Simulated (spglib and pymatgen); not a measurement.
Simulated powder pattern, Cu Kα1, λ = 1.54056 Å (kinematic, ideal powder, no thermal factors, no anomalous dispersion; the 14 strongest lines at most, above 1 %, up to 2θ = 90°):

| 2θ (°) | I/Imax (%) |
|---|---|
| 25.12 | 45 |
| 25.74 | 82 |
| 26.62 | 100 |
| 27.88 | 30 |
| 30.00 | 30 |
| 32.45 | 53 |
| 32.91 | 35 |
| 33.70 | 26 |
| 36.58 | 23 |
| 43.65 | 23 |
| 45.12 | 28 |
| 47.82 | 24 |
| 51.62 | 15 |
| 52.55 | 29 |

Question: Pick the candidate that matches the pattern.
A. Nd2Te4O11, C2/c (No. 15), a = 12.6476 Å, b = 5.2376 Å, c = 16.3460 Å, α = γ = 90.00°, β = 105.60°
B. KNdO2, P6₃/mmc (No. 194), a = b = 3.6148 Å, c = 12.5369 Å, α = β = 90.00°, γ = 120.00°
C. Nd2CuO4, C2/m (No. 12), a = 5.6355 Å, b = 5.6435 Å, c = 6.5237 Å, α = γ = 90.00°, β = 113.06°
D. Nd2TeO6, P2₁2₁2₁ (No. 19), a = 5.4393 Å, b = 9.3346 Å, c = 10.2114 Å, α = β = γ = 90.00°

Answer: D, Nd2TeO6, P2₁2₁2₁ (No. 19), a = 5.4393 Å, b = 9.3346 Å, c = 10.2114 Å, α = β = γ = 90.00°

Other candidates: Nd2Te4O11, DFT-relaxed, Materials Project mp-5121; KNdO2, DFT-relaxed, Materials Project mp-768864; Nd2CuO4, DFT-relaxed, Materials Project mp-33916.

Structure: Materials Project mp-31318, relaxed with DFT. Worked out with spglib and pymatgen to 0.01 Å.
